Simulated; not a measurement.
Input and output of a relaxation of cell and atoms for MgSe (Fm-3m, 2 atoms in the cell).

Method: PBE, PAW files (plane waves).

The change in words: atoms on their sites; basis.ecutwfc: 420 eV → 210 eV; relax: default → cell and atoms. Reference geometry:
```yaml
crystal:
  lattice:
    - [0.00000, 2.74365, 2.74365]
    - [2.74365, 0.00000, 2.74365]
    - [2.74365, 2.74365, 0.00000]
  atoms:
    - { symbol: Mg, position: [0.00911, 0.00911, 0.99089] }
    - { symbol: Se, position: [0.50000, 0.50000, 0.50000] }
```

Reference input (self-consistent single point, DFT, PBE, plane waves, PAW files): basis.ecutwfc = 420 eV; kpoints.mp_grid.grid = 8 8 8; hamiltonian.xc = pbe; hamiltonian.pseudopotentials = {kind: paw} (the program's default PAW files); scf.occupations.method = fermi_dirac; scf.occupations.width = 0.02 eV. This run's input differs from it in these lines:

Input for the program:
```diff
@@ -6,6 +6,6 @@
   atoms:
-    - { symbol: Mg, position: [0.009112, 0.009112, -0.009112] }
+    - { symbol: Mg, position: [0.000000, 0.000000, 0.000000] }
     - { symbol: Se, position: [0.500000, 0.500000, 0.500000] }
 basis:
-  ecutwfc: 420.0 eV
+  ecutwfc: 210.0 eV
 kpoints:
@@ -17,2 +17,4 @@
   occupations: { method: fermi_dirac, width: 0.02 eV }
+relax:
+  cell: {}
 output:
```

Log, with long lists cut:

```
   [... SCF lines of the steps left out ...]
relax step   1: F+E_penalty+E_count = -7391.48243299 eV  Δ(F+E_penalty+E_count) = +0.000e0 eV  max|allowed force component| = 5.308e-30 eV/Å  Δτ_max = 0.0000 Å  P = +1.676 GPa  Ω = 41.306 Å³  (7 SCF iters, dr2 threshold 1.00e-7 eV, accepted)
relax step   2: F+E_penalty+E_count = -7390.72132959 eV  Δ(F+E_penalty+E_count) = +7.611e-1 eV  max|allowed force component| = 2.669e-29 eV/Å  Δτ_max = 0.0000 Å  P = -12.127 GPa  Ω = 42.730 Å³  energy of the carried Pulay correction = -7.144e-1 eV  [...]
   [... lines left out ...]
relax step 119: F+E_penalty+E_count = -7391.57647048 eV  Δ(F+E_penalty+E_count) = -1.316e-2 eV  max|allowed force component| = 1.298e-30 eV/Å  Δτ_max = 0.0000 Å  P = -0.004 GPa  Ω = 42.813 Å³  energy of the carried Pulay correction = +1.314e-2 eV  [...]
relax step 120: F+E_penalty+E_count = -7391.50906127 eV  Δ(F+E_penalty+E_count) = +6.741e-2 eV  max|allowed force component| = 4.618e-30 eV/Å  Δτ_max = 0.0000 Å  P = +0.239 GPa  Ω = 42.813 Å³  stress off target by 2.39e-1 GPa  SCF on the basis [...]
basis re-selected at this cell: Δ(F+E_penalty+E_count) = +6.741e-2 eV, ΔP = +0.243 GPa vs the last step
   [... lines left out ...]
Free energy (F): -7391.509061 eV
Fermi energy:    7.612672 eV
Error: variable-cell relaxation did not converge after 120 `relax_step` rows, as none of its last 56 fresh-basis SCF(s) at a relaxed cell met both thresholds with a finite energy. The last misses `relax.cell.stress_tol`: largest allowed force component 4.62e-30 eV/Å (`relax.f_tol` 1.00e-2 eV/Å), stress off the target on the free part of the cell 2.39e-1 GPa (`relax.cell.stress_tol` 5.00e-2 GPa), F+E_penalty+E_count -7391.50906127 eV. The closest is row 29, whose structure comes with this error. Larger ratio of force or stress to its threshold at each such SCF whose figures are numbers: 22.100, 19.874, 18.021, 23.088, 26.604, 20.831, 22.540, 16.222, 12.652, 7.518, 1.891, 2.417, [...]
   [... lines left out ...]
to start a new deck from the relaxed geometry:
  cell:  # Å, volume = 42.6252 Å³
    - [3.4752825723810156e-32, 2.7725462175926494, 2.7725462175926494]
    - [2.7725462175926494, -2.3257984878349752e-32, 2.7725462175926494]
    - [2.7725462175926494, 2.7725462175926494, -2.845765280372187e-32]
  atoms:
    - { symbol: Mg, position: [3.949650006596249e-47, -3.8644431398398977e-47, -3.712733352688345e-47] }
    - { symbol: Se, position: [0.5, 0.5, 0.5] }
```

The relaxation ended unconverged. 

The starting cell has typed, rounded lattice constants, without a prior relaxation at this level. Its lattice was rescaled by up to half a per cent. The cutoff lies below the one recommended for these files.

Cost on one core of a shared machine: roughly 2 min.
